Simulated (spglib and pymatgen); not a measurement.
Mg3BiSb: one structure

```yaml
crystal:
  lattice:
    - [4.66434, 0.00000, 0.00000]
    - [-2.33217, 4.03944, 0.00000]
    - [0.00000, 0.00000, 7.36034]
  atoms:
    - { symbol: Mg, position: [0.33333, 0.66667, 0.00449] }
    - { symbol: Mg, position: [0.66667, 0.33333, 0.36494] }
    - { symbol: Mg, position: [0.00000, 0.00000, 0.62586] }
    - { symbol: Sb, position: [0.00000, 0.00000, 0.22507] }
    - { symbol: Bi, position: [0.66667, 0.33333, 0.77964] }
```

Question: Give the reciprocal lattice vectors (with 2π) and the volume of the Brillouin zone.

Answer: rows in 1/Å:
```
1.3471  0.7777  0.0000
0.0000  1.5555  0.0000
0.0000  0.0000  0.8537
```

Zone volume 1.789 Å⁻³.

Question: How many irreducible k-points remain of a Γ-centred 12×12×6 mesh, with time reversal?

Answer: 100 of 864.

Question: Give a standard band path and its points in this reciprocal basis.

Answer: This is not unique; one that fits is the path of Hinuma et al. (seekpath, lattice type hP2): Γ–M, M–K, K–Γ, Γ–A, A–L, L–H, H–A, L–M, H–K.

| point | k1 | k2 | k3 |
|---|---|---|---|
| Γ | 0.0000 | 0.0000 | 0.0000 |
| M | 0.5000 | 0.0000 | 0.0000 |
| K | 0.3333 | 0.3333 | 0.0000 |
| A | 0.0000 | 0.0000 | 0.5000 |
| L | 0.5000 | 0.0000 | 0.5000 |
| H | 0.3333 | 0.3333 | 0.5000 |

The structure is the DFT-relaxed one (GGA, GGA+U or r2SCAN) of Materials Project entry mp-2647001. Worked out with spglib and pymatgen to 0.01 Å.
